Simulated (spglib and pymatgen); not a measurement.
An unreduced description of a crystal follows.

```yaml
crystal:
  lattice:
    - [-1.78598, -10.30123, -4.58236]
    - [-5.33118, -0.25789, 8.08397]
    - [1.31758, 4.27964, -2.46444]
  atoms:
    - { symbol: As, position: [0.83889, 0.88022, 0.38614] }
    - { symbol: As, position: [0.11091, 0.55786, 0.06378] }
    - { symbol: Ba, position: [0.47490, 0.21904, 0.72496] }
    - { symbol: O, position: [0.16853, 0.81440, 0.32032] }
    - { symbol: O, position: [0.78127, 0.62368, 0.12960] }
    - { symbol: O, position: [0.25447, 0.54454, 0.05046] }
    - { symbol: O, position: [0.24833, 0.67232, 0.68498] }
    - { symbol: O, position: [0.69533, 0.89354, 0.39946] }
    - { symbol: O, position: [0.20821, 0.27250, 0.28516] }
    - { symbol: O, position: [0.70147, 0.76576, 0.76494] }
    - { symbol: O, position: [0.74159, 0.16558, 0.16476] }
    - { symbol: Ti, position: [0.47490, 0.71904, 0.22496] }
```

### Question
Find the space group, the conventional cell and the occupied Wyckoff positions.

### Answer
Monoclinic, point group 2/m, Pearson symbol mS24; the primitive cell holds 12 atoms. Sites, in one of the equivalent choices of origin:

Space group C2/m (No. 12); a = 8.611 Å, b = 5.510 Å, c = 7.991 Å, α = 90.00°, β = 93.21°, γ = 90.00°

```csv
atom,site,symmetry,x,y,z
Ba,2c,2/m,0.5000,0.5000,0.5000
Ti,2a,2/m,0.0000,0.0000,0.0000
As,4i,m,0.3640,0.0000,0.2028
O,4i,m,0.3064,0.0000,0.4017
O,8j,1,0.4799,0.2534,0.1799
O,4i,m,0.2204,0.0000,0.0459
```

Coordinates from mp-1214314 of the Materials Project (computed, not measured). Analysis: spglib and pymatgen, 0.01 Å.
